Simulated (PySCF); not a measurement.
Gas-phase reaction: 3 GeH₃F ⇌ GeHF₃ + H₂ + 2 GeH₃

Computed with PySCF and rigid-rotor harmonic-oscillator thermochemistry at 1 bar. † marks an energy on the PBE0/def2-TZVP geometry and frequencies; other levels use their own. MP2 freezes the core. 6-31G* has spherical d functions here. Open shells (unrestricted): GeH₃ (multiplicity 2); the rest are closed-shell singlets. B3LYP is the form with VWN-RPA correlation. Ge: all electrons, no relativistic terms. GeHF₃, GeH₃: computed as isolated molecules; such fragments, hydroxides, amides, oligomers or adducts are transient or little studied in the gas. MP2 isn't extrapolated to the basis-set limit; its ΔH°(298 K) is 227.6 kJ in def2-SVP and 239.0 kJ in def2-TZVPP. The harmonic model lacks anharmonicity and excited electronic states, which grow with temperature; levels with a mode under 35 cm⁻¹ are left out.

ΔH° and ΔS° at 298 K: B3LYP/6-31G* 214 kJ, 129 J/K; HF/6-31G* 180 kJ, 128 J/K; HF/def2-TZVP† 185 kJ, 129 J/K; MP2/def2-TZVPP† 239 kJ, 129 J/K; PBE/def2-SVP 233 kJ, 130 J/K.

With the heat capacities included, give log10 K (1 bar) at 500, 800, 1200, 2000, 2500 K from B3LYP/6-31G*, HF/6-31G*, HF/def2-TZVP†, MP2/def2-TZVPP†, PBE/def2-SVP.


```
T (K)  B3LYP/6-31G*  HF/6-31G*  HF/def2-TZVP†  MP2/def2-TZVPP†  PBE/def2-SVP
-----  ------------  ---------  -------------  ---------------  ------------
500           -15.5      -12.0          -12.5            -18.1         -17.4
800            -6.9       -4.7           -5.0             -8.6          -8.1
1200           -2.1       -0.7           -0.9             -3.3          -2.9
2000            1.6        2.5            2.3              0.9           1.1
2500            2.7        3.4            3.2              2.1           2.3
```
